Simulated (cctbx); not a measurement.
## Finding the light atoms

Cell a = 11.4730 Å, b = 8.8050 Å, c = 6.3220 Å, α = 90.00°, β = 110.62°, γ = 90.00°; space group C2/m (no. 12); content Br8 Cu2 N8 H24. The heavier atoms are placed; H is still missing.

Simulated single-crystal data (cctbx): Ga Kα, λ = 1.3414 Å, to d = 0.83 Å, 95 % of the full sphere, strongest reflection 70000 counts, noise from counting, a 6 % proportional error and a noise floor of 2 counts (s.d.); no absorption.

Refinement without H (map in e/Å³):

```text
Rint 0.040, 583 unique reflections to 0.83 A
cycle     R1     wR2    GooF  max shift (A)
   1  0.1425  0.4066  10.565   0.04303
   2  0.0210  0.0732   1.902   0.00015
final R1 0.0210 wR2 0.0732 GooF 1.902  parameters 11  data/parameter 53.0
atom        x        y        z      Ueq    occ   su(xyz)  su(Uiso or U11)
Br1    0.29329  0.00000  0.21821   0.0044  1.000  0.00006  0.0002
Br2    0.08655  0.00000  0.71783   0.0047  1.000  0.00006  0.0002
Cu1    0.50000  0.00000  0.00000   0.0051  1.000  0.00000  0.0003
N1     0.40482  0.16252  0.77967   0.0076  1.000  0.00038  0.0005
difference map: max 1.04 min -0.42 rms 0.15
Q1    0.1725  0.3229  0.1966    8    1.09  0.96 A from N1
Q2    0.1134  0.3695  0.3845    8    0.99  1.02 A from N1
Q3    0.0493  0.2476  0.2065    8    0.93  0.94 A from N1
Q4    0.0589  0.0000  0.9940    4    0.41  1.88 A from Br2
Q5    0.1716  0.5000  0.7804    4    0.34  0.40 A from Br1
Q6    0.0506  0.0000  0.2014    4    0.34  1.82 A from Br2
Q7    0.2246  0.0000  0.4500    4    0.31  1.89 A from Br1
Q8    0.1894  0.3388  0.0783    8    0.31  1.63 A from N1
```

Simulated single-crystal data (cctbx): neutrons of λ = 0.84 Å, to d = 0.7 Å, 95 % of the full sphere, strongest reflection 5000 counts, noise from counting, a 6 % proportional error and a noise floor of 2 counts (s.d.); no absorption.

Refinement without H (map in fm/Å³; only maxima are listed):

```text
Rint 0.049, 972 unique reflections to 0.70 A
cycle     R1     wR2    GooF  max shift (A)
   1  0.5936  0.8817  15.794   0.05761
   3  0.5231  0.8289  14.846   0.00004
final R1 0.5231 wR2 0.8289 GooF 14.846  parameters 11  data/parameter 88.4
atom        x        y        z      Ueq    occ   su(xyz)  su(Uiso or U11)
Br1    0.29419  0.00000  0.21790   0.0001  1.000  0.00201  0.0025
Br2    0.08618  0.00000  0.72213   0.0001  1.000  0.00197  0.0026
Cu1    0.50000  0.00000  0.00000   0.0076  1.000  0.00000  0.0034
N1     0.40558  0.16360  0.77802   0.0040  1.000  0.00107  0.0022
difference map: max 75.10 min -42.12 rms 4.85
Q1    0.0954  0.3381  0.2181    8   76.75  0.03 A from N1
Q2    0.0000  0.5000  0.0000    2   71.30  0.00 A from Cu1
Q3    0.2062  0.5000  0.7805    4   61.21  0.01 A from Br1
Q4    0.0845  0.0000  0.7139    4   59.59  0.05 A from Br2
Q5    0.1345  0.5000  0.5161    4   11.24  1.59 A from Br1
Q6    0.1430  0.3713  0.0984    8   10.52  1.15 A from N1
Q7    0.2493  0.1961  0.5737    8   10.15  1.83 A from N1
Q8    0.0366  0.0000  0.1318    4    9.96  1.94 A from Br2
```

**Question.** Where is H, and which data fix it better?

H sits at (0.4496, 0.2559, 0.8047), (0.3298, 0.1774, 0.8113) and (0.3868, 0.1299, 0.6175). Adding it takes R1 from 0.021 to 0.014 with X-rays and from 0.523 to 0.020 with neutrons. Its largest coordinate s.u. is 0.00316 with X-rays and 0.00012 with neutrons, so neutrons fix it better in these data. In the X-ray map Q1, Q2 and Q3 mark it. No listed neutron peak is on it. Natural H has a negative scattering length, so it shows as a hole in the neutron map (minimum -42.1), not among the maxima.

Final neutron refinement:

```text
Rint 0.049, 972 unique reflections to 0.70 A
cycle     R1     wR2    GooF  max shift (A)
   1  0.1894  0.4372   7.880   0.05172
   2  0.0196  0.0492   0.887   0.00000
final R1 0.0196 wR2 0.0492 GooF 0.887  parameters 23  data/parameter 42.3
atom        x        y        z      Ueq    occ   su(xyz)  su(Uiso or U11)
Br1    0.29332  0.00000  0.21821   0.0051  1.000  0.00007  0.0001
Br2    0.08650  0.00000  0.71769   0.0054  1.000  0.00007  0.0001
Cu1    0.50000  0.00000  0.00000   0.0058  1.000  0.00000  0.0001
N1     0.40540  0.16241  0.78016   0.0085  1.000  0.00004  0.0001
H1     0.44947  0.25594  0.80452   0.0137  1.000  0.00011  0.0001
H2     0.32985  0.17740  0.81122   0.0137  1.000  0.00011  0.0001
H3     0.38680  0.12985  0.61732   0.0171  1.000  0.00012  0.0001
difference map: max 0.38 min -0.44 rms 0.10
Q1    0.0302  0.0554  0.3681    8    0.39  1.35 A from Br2
Q2    0.0881  0.3397  0.4461    8    0.36  0.63 A from H3
Q3    0.0240  0.1497  0.2899    8    0.35  1.13 A from H1
Q4    0.2414  0.3290  0.2515    8    0.32  0.78 A from H2
Q5    0.0916  0.1068  0.2390    8    0.32  1.29 A from H1
Q6    0.1906  0.0565  0.6489    8    0.32  1.49 A from Br2
```

This is a model crystal, built by substitution and not relaxed, with assumed displacement parameters.

Measured cost of this study's runs, whether or not they are used above (cctbx, CuH12Br4N4), all on 1 thread of AMD EPYC 7B13 (Zen 3), shared host:

| run | runs | wall time |
| --- | --- | --- |
| simulated reflections | 2 | 0.27 s each |
| refinement | 4 | 0.37 to 0.41 s each |

[Middle refinement cycles are left out of these outputs.]

[Logs are printed without paths, hosts, clocks, repeated set-up lines and the standing remarks that a program may print on its own settings, such as how far it seeks lower states.]
